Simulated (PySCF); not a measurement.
Gas-phase reaction: GaH3 + 3 HF = GaF3 + 3 H2

Energies from PySCF (xtb for GFN2), thermal terms from the rigid-rotor harmonic-oscillator model, ideal gas at 1 bar. † marks an energy on the PBE0/def2-TZVP geometry and frequencies; other levels use their own. MP2 and CCSD(T) freeze the core. All species are closed-shell singlets. Ga: all electrons, no relativistic terms. GaH3: computed as isolated molecules; such fragments, hydroxides, amides, oligomers or adducts are transient or little studied in the gas. MP2 isn't extrapolated to the basis-set limit; its ΔH°(298 K) is -265.4 kJ in def2-SVP and -229.9 kJ in def2-TZVPP. CCSD(T) isn't extrapolated to the basis-set limit; its ΔH°(298 K) is -246.0 kJ in def2-SVP and -214.5 kJ in def2-TZVPP. The harmonic model lacks anharmonicity and excited electronic states, which grow with temperature; levels with a mode under 35 cm⁻¹ are left out.

| level | ΔE electronic, kJ | ΔH°(298 K), kJ | ΔS°(298 K), J/K | ΔG°(2500 K), kJ |
|---|---|---|---|---|
| CCSD(T)/def2-SVP† | -223 | -246 | -55 | -159 |
| GFN2-xTB | -361 | -385 | -40 | -339 |
| MP2/def2-SVP† | -242 | -265 | -55 | -179 |
| PBE0/def2-SVP† | -207 | -230 | -55 | -143 |
| ωB97M-V/def2-TZVP† | -201 | -224 | -55 | -137 |
| ωB97X-V/def2-TZVP† | -212 | -235 | -55 | -149 |
ΔH° is lowest at GFN2-xTB and highest at ωB97M-V/def2-TZVP†. No reference value is set beside these.
